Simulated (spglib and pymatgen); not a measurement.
## NaCu3Te2 structure problem

Consider the following.

```yaml
crystal:
  lattice:
    - [2.14957, 1.24105, 7.94480]
    - [-2.14957, 1.24105, 7.94480]
    - [0.00000, -2.48210, 7.94480]
  atoms:
    - { symbol: Na, position: [0.00734, 0.00734, 0.00734] }
    - { symbol: Cu, position: [0.86065, 0.86065, 0.86065] }
    - { symbol: Cu, position: [0.13556, 0.13556, 0.13556] }
    - { symbol: Cu, position: [0.54160, 0.54160, 0.54160] }
    - { symbol: Te, position: [0.75471, 0.75471, 0.75471] }
    - { symbol: Te, position: [0.25163, 0.25163, 0.25163] }
```

### Question
Determine the space group and list the independent atoms.

### Answer
Trigonal, point group 3m, Pearson symbol hR6; the primitive cell holds 6 atoms. Sites, in one of the equivalent choices of origin:

Space group R3m, hexagonal axes (No. 160); a = 4.299 Å, b = 4.299 Å, c = 23.834 Å, α = 90.00°, β = 90.00°, γ = 120.00°

```csv
atom,site,symmetry,x,y,z
Na,3a,3m,0.0000,0.0000,0.9927
Cu,3a,3m,0.0000,0.0000,0.1394
Cu,3a,3m,0.0000,0.0000,0.8644
Cu,3a,3m,0.0000,0.0000,0.4584
Te,3a,3m,0.0000,0.0000,0.2453
Te,3a,3m,0.0000,0.0000,0.7484
```

Structure: Materials Project mp-504928, relaxed with DFT. Worked out with spglib and pymatgen to 0.01 Å.
